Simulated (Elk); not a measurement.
**ThCo5: which magnetic order is lowest**

Aim: find out whether ThCo5 carries moments, and which collinear order costs least.

Method: PBE; all-electron APW+lo, Dirac cores, scalar-relativistic bands, in Elk 11.2.3 (patched build).

**1. The starting structure**

It takes space group P6/mmm (No. 191, hexagonal). The conventional cell has a = 4.999 Å, b = 4.999 Å, c = 4.002 Å, α = 90.00°, β = 90.00°, γ = 120.00°. Nearest to Th lie 18 Co at 2.89 to 3.20 Å. Nearest to Co lie 8 Co at 2.47 to 2.50 Å and 4 Th at 3.20 Å. Co has 9 Co at 2.47 to 2.89 Å and 3 Th at 2.89 Å nearest. Farther neighbours are not listed.

**2. Order 1, typed as ferro +++++**

The parallel start comes first: it fits the smallest cell, keeps the most symmetry and shows whether parallel moments form.

The last three numbers of an atom's line are a seed field in its sphere. It points against the wanted moment and shrinks by the factor reducebf each loop.

Input file elk.in:

```
tasks
  0
  33
  73

xctype
  20

rgkmax
  7.0

nempty
  8

swidth
  0.001

reducebf
  0.7

epsengy
  1e-05

maxscl
  150

lmaxi
  3

spinpol
  .true.

sppath
  './'

avec
  9.44674089700 0.00000000000 0.00000000000
  -4.72337044850 8.18111759974 0.00000000000
  0.00000000000 0.00000000000 7.56173908769

atoms
  2
  'Th.in'
  1
  0.0000000000 0.0000000000 0.0000000000   0.000000 0.000000 0.000000
  'Co.in'
  5
  0.5000000000 0.0000000000 0.5000000000   0.000000 0.000000 -0.300000
  0.5000000000 0.5000000000 0.5000000000   0.000000 0.000000 -0.300000
  0.0000000000 0.5000000000 0.5000000000   0.000000 0.000000 -0.300000
  0.3333333333 0.6666666667 0.0000000000   0.000000 0.000000 -0.300000
  0.6666666667 0.3333333333 0.0000000000   0.000000 0.000000 -0.300000

ngridk
  6 6 6

plot3d
  0 0 0
  1 0 0
  0 1 0
  0 0 1
  25 25 21
```

On the command line:

```bash
OMP_NUM_THREADS=4 elk
```

Numbers of over 12 decimals in the logs are rounded to 6 here.

The log of the run:

```text
Warning(init1): few empty states an atom for a second variation :    8.000000000
 they are its basis, with spin, DFT+U, afieldc (12 by default), in Hartree-Fock and RDMFT; 30 and more for pressures
Warning(gndstate): core states of species 2 leak from the muffin-tin :   0.7791328334E-03

--- INFO.OUT ---
┌─────────────────────────┐
│ Elk code version 11.2.3 │
└─────────────────────────┘

All units are atomic (Hartree, Bohr, etc.)

┌─────────────────────────────────────────────────┐
│ Ground-state run starting from atomic densities │
└─────────────────────────────────────────────────┘

Lattice vectors :
   9.446740897       0.000000000       0.000000000
  -4.723370448       8.181117600       0.000000000
   0.000000000       0.000000000       7.561739088

Reciprocal lattice vectors :
  0.6651167186      0.3840053165      -0.000000000
   0.000000000      0.7680106331       0.000000000
   0.000000000      -0.000000000      0.8309180249

Unit cell volume      :    584.4082357
Brillouin zone volume :   0.4244468135

Muffin-tin inner radius fraction :   0.1000000000E-01

Nuclei treated as point charges

Species : 1 (Th)
 parameters loaded from : Th.in
 name : thorium
 nuclear charge    :   -90.00000000
 electronic charge :    90.00000000
 atomic mass :    422979.5809
 muffin-tin radius :    3.000000000
 number of radial points in muffin-tin :   1593
 inner part over the whole radius :   0.9908830622E-02
 number on inner part of muffin-tin    :   1147
 approximate nuclear radius :   0.1083425633E-03
 number of mesh points to nuclear radius :    604
 atomic positions (lattice), magnetic fields (Cartesian) :
  1 :   0.00000000  0.00000000  0.00000000    0.00000000  0.00000000  0.00000000

Species : 2 (Co)
 parameters loaded from : Co.in
 name : cobalt
 nuclear charge    :   -27.00000000
 electronic charge :    27.00000000
 atomic mass :    107428.6517
 muffin-tin radius :    2.305864502
 number of radial points in muffin-tin :    993
 inner part over the whole radius :   0.9958228703E-02
 number on inner part of muffin-tin    :    700
 approximate nuclear radius :   0.7243775530E-04
 number of mesh points to nuclear radius :    334
 atomic positions (lattice), magnetic fields (Cartesian) :
  1 :   0.50000000  0.00000000  0.50000000    0.00000000  0.00000000 -0.30000000
  2 :   0.50000000  0.50000000  0.50000000    0.00000000  0.00000000 -0.30000000
  3 :   0.00000000  0.50000000  0.50000000    0.00000000  0.00000000 -0.30000000
  4 :   0.33333333 -0.33333333  0.00000000    0.00000000  0.00000000 -0.30000000
  5 :  -0.33333333  0.33333333  0.00000000    0.00000000  0.00000000 -0.30000000

Total number of atoms per unit cell :    6
Total muffin-tin volume :    369.8766081
 ratio of muffin-tin to unit cell volume :   0.6329079323

Spin treatment :
 spin-polarised
 global magnetic field (Cartesian) :    0.000000000       0.000000000       0.000000000
 collinear magnetisation in z-direction

Number of Bravais lattice symmetries :   24
Number of crystal symmetries         :   24
Crystal has inversion symmetry
Real symmetric eigensolver will be used

k-point grid :      6     6     6
k-point offset :    0.000000000       0.000000000       0.000000000
k-point set is reduced with full crystal symmetry group
Total number of k-points :       28

Muffin-tin radius times maximum |G+k| :    7.000000000
 using average radius
Maximum |G+k| for APW functions       :    2.890706017
Maximum (1/2)|G+k|²                   :    4.178090638
Maximum |G| for potential and density :    12.00000000
Constant for pseudocharge density :    9
 order of it for each species :   16  16
 order of it for pair densities of each species (exact exchange by exxq0 0: 16) :   15   8
Radial integration step length :    1

G-vector grid sizes :     40    40    30
Number of G-vectors :    17021

Maximum angular momentum used for
 APW functions            :    8
 outer part of muffin-tin :    6
 inner part of muffin-tin :    3

Total nuclear charge    :   -225.0000000
Total core charge       :    128.0000000
Total valence charge    :    97.00000000
Total excess charge     :    0.000000000
Total electronic charge :    225.0000000

Effective Wigner radius, rₛ :   0.8527369203

Number of empty states         :     48
Total number of valence states :    194
Total number of core states    :    128

Third-order local-orbitals added for an l without core states : T
Total number of local-orbitals :    128

Exchange-correlation functional :     20     0     0
 Perdew-Burke-Ernzerhof, Phys. Rev. Lett. 77, 3865 (1996)
 gradient requirement :    1
 generalised gradient approximation (GGA)

Smearing type :    3
 Fermi-Dirac
Smearing width :   0.1000000000E-02
Effective electronic temperature (K) :    315.7750248

Mixing type :    3
 Broyden mixing, J. Phys. A: Math. Gen. 17, L317 (1984)

Kohn-Sham potential initialised from atomic data

┌──────────────────────────────┐
│ Self-consistent loop started │
└──────────────────────────────┘

┌─────────────────┐
│ Loop number : 1 │
└─────────────────┘

Energies :
 Fermi                       :     0.213238
 sum of occupied eigenvalues :     -20733.779065817
 electron kinetic            :      39251.409593429
 core electron kinetic       :      38265.946480807
 Coulomb                     :     -71998.010850474
 Coulomb potential           :     -58975.557457780
 nuclear-nuclear             :     -3175.1645015481
 electron-nuclear            :     -78752.418448239
 Hartree                     :      9929.5720993131
 Madelung                    :     -42510.232121585
 xc potential                :     -1009.1341368692
 xc effective B-field        :    -0.323429
 external B-field            :      0.000000
 exchange                    :     -746.45087612571
 correlation                 :     -11.991247979010
 electron entropic           :    -0.71898920417117E-03
 total energy                :     -33505.044100140
 (external B-field energy excluded from total)

Density of states at Fermi energy :    212.3523658
 (states/Hartree/unit cell)

Estimated indirect band gap :   0.6181885484E-03
 from k-point 8 to k-point 3
Estimated direct band gap   :   0.1190611780E-02
 at k-point 3

Charges :
 core                        :    128.0000000
 valence                     :    97.00000000
 interstitial                :    6.848167910
 muffin-tins (core leakage)
  species : 1 (Th)
   atom 1                    :    87.26989688     (  0.2001279455E-05)
  species : 2 (Co)
   atom 1                    :    25.95403146     (  0.7877806756E-03)
   atom 2                    :    25.95403146     (  0.7877806756E-03)
   atom 3                    :    25.95403146     (  0.7877806756E-03)
[...]
total moment                :    7.878594933

┌─────────────────┐
│ Loop number : 2 │
└─────────────────┘

Energies :
 Fermi                       :     0.215107
 sum of occupied eigenvalues :     -20733.592522474
 electron kinetic            :      39250.880586767
 core electron kinetic       :      38265.800725438
 Coulomb                     :     -71997.884290032
 Coulomb potential           :     -58975.764670764
 nuclear-nuclear             :     -3175.1645015481
 electron-nuclear            :     -78751.951754251
 Hartree                     :      9929.2319657670
 Madelung                    :     -42510.001954650
 xc potential                :     -1008.2394517621
 xc effective B-field        :    -0.322638
 external B-field            :      0.000000
 exchange                    :     -746.41995619879
 correlation                 :     -11.991371707217
 electron entropic           :    -0.75058137800775E-03
 total energy                :     -33505.415781752
 (external B-field energy excluded from total)

Density of states at Fermi energy :    224.5106662
 (states/Hartree/unit cell)

Estimated indirect band gap :   0.2969770598E-03
 from k-point 26 to k-point 24
Estimated direct band gap   :   0.8443655823E-03
 at k-point 6

Charges :
 core                        :    128.0000000
 valence                     :    97.00000000
 interstitial                :    6.863981263
 muffin-tins (core leakage)
  species : 1 (Th)
   atom 1                    :    87.28526540     (  0.1998078588E-05)
  species : 2 (Co)
   atom 1                    :    25.98933163     (  0.7870250405E-03)
   atom 2                    :    25.98933163     (  0.7870250405E-03)
   atom 3                    :    25.98933163     (  0.7870250405E-03)
   atom 4                    :    26.44137922     (  0.7934661285E-03)
   atom 5                    :    26.44137922     (  0.7934661285E-03)
 total in muffin-tins        :    218.1360187
 total calculated charge     :    224.9939255
 total charge                :    225.0000000
 error                       :   0.6074540268E-02

Moments :
 interstitial                :  -0.4103230338
 muffin-tins
  species : 1 (Th)
   atom 1                    :  -0.2682952014
  species : 2 (Co)
   atom 1                    :    1.866174236
   atom 2                    :    1.866174236
   atom 3                    :    1.866174236
   atom 4                    :    1.483472053
   atom 5                    :    1.483472053
 total in muffin-tins        :    8.297171613
 total moment                :    7.886848579

RMS change in Kohn-Sham potential (target) :    4.847159238     (  0.1000000000E-05)
Absolute change in total energy (target)   :   0.3716816124     (  0.1000000000E-04)

[... loops 3 to 25 left out ...]

┌──────────────────┐
│ Loop number : 26 │
└──────────────────┘

Energies :
 Fermi                       :     0.357860
 sum of occupied eigenvalues :     -20707.334880996
 electron kinetic            :      39254.423592579
 core electron kinetic       :      38266.059995421
 Coulomb                     :     -72000.054307365
 Coulomb potential           :     -58972.226400538
 nuclear-nuclear             :     -3175.1645015481
 electron-nuclear            :     -78759.843892550
 Hartree                     :      9934.9540867333
 Madelung                    :     -42513.941107095
 xc potential                :     -989.31799993706
 xc effective B-field        :    -0.214070
 external B-field            :      0.000000
 exchange                    :     -746.29689096324
 correlation                 :     -11.999064732885
 electron entropic           :    -0.83762626348903E-03
 total energy                :     -33503.927508108
 (external B-field energy excluded from total)

Density of states at Fermi energy :    258.1237038
 (states/Hartree/unit cell)

Estimated indirect band gap :   0.1306491591E-03
 from k-point 20 to k-point 15
Estimated direct band gap   :   0.4163136216E-03
 at k-point 5

Charges :
 core                        :    128.0000000
 valence                     :    97.00000000
 interstitial                :    6.990696505
 muffin-tins (core leakage)
  species : 1 (Th)
   atom 1                    :    87.71411470     (  0.1863799767E-05)
  species : 2 (Co)
   atom 1                    :    26.03701889     (  0.7681993195E-03)
   atom 2                    :    26.03701889     (  0.7681993195E-03)
   atom 3                    :    26.03701889     (  0.7681993195E-03)
   atom 4                    :    26.09206606     (  0.7791334416E-03)
   atom 5                    :    26.09206606     (  0.7791334416E-03)
 total in muffin-tins        :    218.0093035
 total calculated charge     :    224.9941419
 total charge                :    225.0000000
 error                       :   0.5858102625E-02

Moments :
 interstitial                :  -0.3554707937
 muffin-tins
  species : 1 (Th)
   atom 1                    :  -0.2628575310
  species : 2 (Co)
   atom 1                    :    1.458405346
   atom 2                    :    1.458405346
   atom 3                    :    1.458405346
   atom 4                    :    1.325021369
   atom 5                    :    1.325021369
 total in muffin-tins        :    6.762401246
 total moment                :    6.406930452

RMS change in Kohn-Sham potential (target) :   0.8062633054E-06 (  0.1000000000E-05)
Absolute change in total energy (target)   :   0.6969392416E-05 (  0.1000000000E-04)

Convergence targets achieved

┌──────────────────┐
│ Loop number : 27 │
└──────────────────┘

Energies :
 Fermi                       :     0.357861
 sum of occupied eigenvalues :     -20707.334930010
 electron kinetic            :      39254.423546266
 core electron kinetic       :      38266.059973558
 Coulomb                     :     -72000.054301846
 Coulomb potential           :     -58972.226409969
 nuclear-nuclear             :     -3175.1645015481
 electron-nuclear            :     -78759.843866592
 Hartree                     :      9934.9540662942
 Madelung                    :     -42513.941096861
 xc potential                :     -989.31798829943
 xc effective B-field        :    -0.214077
 external B-field            :      0.000000
 exchange                    :     -746.29689236869
 correlation                 :     -11.999064519626
 electron entropic           :    -0.83760104665002E-03
 total energy                :     -33503.927550069
 (external B-field energy excluded from total)

Density of states at Fermi energy :    258.1112197
 (states/Hartree/unit cell)

Estimated indirect band gap :   0.1337912992E-03
 from k-point 20 to k-point 15
Estimated direct band gap   :   0.4157256233E-03
 at k-point 5

Charges :
 core                        :    128.0000000
 valence                     :    97.00000000
 interstitial                :    6.990699554
 muffin-tins (core leakage)
  species : 1 (Th)
   atom 1                    :    87.71411562     (  0.1863801756E-05)
  species : 2 (Co)
   atom 1                    :    26.03701863     (  0.7681993787E-03)
   atom 2                    :    26.03701863     (  0.7681993787E-03)
   atom 3                    :    26.03701863     (  0.7681993787E-03)
   atom 4                    :    26.09206446     (  0.7791328334E-03)
   atom 5                    :    26.09206446     (  0.7791328334E-03)
 total in muffin-tins        :    218.0093004
 total calculated charge     :    224.9941419
 total charge                :    225.0000000
 error                       :   0.5858100376E-02

Moments :
 interstitial                :  -0.3554550617
 muffin-tins
  species : 1 (Th)
   atom 1                    :  -0.2628560607
  species : 2 (Co)
   atom 1                    :    1.458403491
   atom 2                    :    1.458403491
   atom 3                    :    1.458403491
   atom 4                    :    1.325077775
   atom 5                    :    1.325077775
 total in muffin-tins        :    6.762509964
 total moment                :    6.407054902

┌──────────────────────────────┐
│ Self-consistent loop stopped │
└──────────────────────────────┘

Warning : core states of species 2 leak from the muffin-tin :   0.7791328334E-03

Wrote STATE.OUT
```

Wall time 6.7 min (4 threads of Arm Neoverse V2, shared host); peak memory 0.82 GiB; 26 min of CPU time.

Spin moment in the muffin-tin sphere by atom:

| atom | spin moment in the muffin-tin sphere (μB) |
| --- | --- |
| Th1 | -0.26 |
| Co2 | 1.46 |
| Co3 | 1.46 |
| Co4 | 1.46 |
| Co5 | 1.33 |
| Co6 | 1.33 |

Numbers from this step:

```
density of states at the Fermi level : 9.485 states/eV/cell
moment between the spheres           : -0.3555 μB
magnetization                        : 6.407 μB
final state                          : ferromagnetic
```

After 27 cycles the largest moment stands at 1.46 μB.

[end of part 1 of 2]

[Logs and program files are shortened in this print: banners, set-up blocks, solver, clock and traceback lines can be left out without a mark of their own.]

[Logs are printed without paths, hosts, clocks, repeated set-up lines and the standing remarks that a program may print on its own settings, such as how far it seeks lower states.]

[Hosts, paths, dates, database ids (printed as entryN), source tags and the programs' standing remarks are cut or masked in the printed files.]

[Where a cell is said to come from a database of computed structures, the database is the Materials Project.]
